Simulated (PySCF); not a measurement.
Gas-phase reaction: 3 F₂ + C₄H₆ (butadiene) + C₂H₆ = 6 CH₂F

Energies from PySCF (xtb for GFN2), thermal terms from the rigid-rotor harmonic-oscillator model, ideal gas at 1 bar. † marks an energy on the PBE0/def2-TZVP geometry and frequencies; other levels use their own. CCSD(T) freezes the core. 6-31G* has spherical d functions here. Open shells (unrestricted): CH₂F (multiplicity 2); the rest are closed-shell singlets. GFN2 has no spin-polarisation term. B3LYP is the form with VWN-RPA correlation. CH₂F: computed as isolated molecules; such fragments, hydroxides, amides, oligomers or adducts are transient or little studied in the gas. CCSD(T) isn't extrapolated to the basis-set limit.

```tsv
level	ΔH°(298 K), kJ
B3LYP/6-31G*	[?]
CCSD(T)/def2-SVP†	-215
CCSD(T)/def2-TZVPP†	-227
GFN2-xTB	192
PBE/def2-SVP	-195
PBE/def2-TZVP†	[?]
ωB97X-V/def2-TZVP†	[?]
```

### Question
What belongs in the gaps?

### Answer

- B3LYP/6-31G*, ΔH°(298 K), kJ: -220
- PBE/def2-TZVP†, ΔH°(298 K), kJ: -207
- ωB97X-V/def2-TZVP†, ΔH°(298 K), kJ: -259
